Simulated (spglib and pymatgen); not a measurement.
Film: Zr3Fe2Si3, Cmcm (No. 63), a = 3.8621 Å, b = 10.0926 Å, c = 12.9772 Å, α = β = γ = 90.00°.

Substrate: ZnO, P6₃mc (No. 186), a = b = 3.2373 Å, c = 5.2221 Å, α = β = 90.00°, γ = 120.00°; face (001).

Problem. Find a small coincidence cell for low-index faces of Zr3Fe2Si3 on ZnO (001), and its misfit.

Solution. Several could match; the one computed here: lattice matching after Zur and McGill, cells up to 250 Å², about 3 % in length and 1 % in angle, strain as put on the film; geometry alone, chemistry at the interface ignored.

```
film face  film meshes  substrate meshes  area (Å²)  side 1 (Å)  side 2 (Å)  angle (°)  strain 1 (%)  strain 2 (%)
---------  -----------  ----------------  ---------  ----------  ----------  ---------  ------------  ------------
(100)             none                 –          –           –           –          –             –             –
(010)             none                 –          –           –           –          –             –             –
(001)               12                26      236.0       11.67       20.22       90.0          +0.7          +0.2
(110)             none                 –          –           –           –          –             –             –
```

ZnO: Structure: Materials Project mp-2133, relaxed with DFT.

Structure: Materials Project mp-1105799, relaxed with DFT. By spglib and pymatgen, symprec 0.01 Å.
